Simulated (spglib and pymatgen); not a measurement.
A powder of Eu(AsPt)₂ is tetragonal.

Simulated powder pattern, Co Kα, λ = 1.79026 Å (kinematic, ideal powder, no thermal factors, no anomalous dispersion; the 18 strongest lines at most, above 1 %, up to 2θ = 90°):

| 2θ (°) | I/Imax (%) |
|---|---|
| 20.64 | 11 |
| 31.03 | 13 |
| 31.17 | 8.5 |
| 32.64 | 11 |
| 34.31 | 35 |
| 38.93 | 100 |
| 39.04 | 71 |
| 46.83 | 84 |
| 54.17 | 35 |
| 57.33 | 6.9 |
| 58.66 | 19 |
| 62.56 | 37 |
| 68.39 | 28 |
| 74.65 | 19 |
| 78.22 | 17 |
| 78.79 | 7.6 |
| 81.59 | 26 |
| 81.66 | 9.2 |

**Question.** What lattice and cell parameters give these lines?

**Answer.** Centring P, a = 4.505 Å, b = 4.505 Å, c = 9.996 Å, α = 90.00°, β = 90.00°, γ = 90.00°. Lines: 20.64° (002), 31.03° (102), 31.17° (003), 32.64° (110), 34.31° (111), 38.93° (112), 39.04° (103), 46.83° (200), 54.17° (114), 57.33° (203), 58.66° (105), 62.56° (213), 68.39° (220), 74.65° (116), 78.22° (215), 78.79° (311), 81.59° (312), 81.66° (303). The structure behind the pattern has space group P4/nmm, origin choice 1 (No. 129); the lines alone need not fix it.

Structure: Materials Project mp-1078722, relaxed with DFT. Analysis: spglib and pymatgen, 0.01 Å.
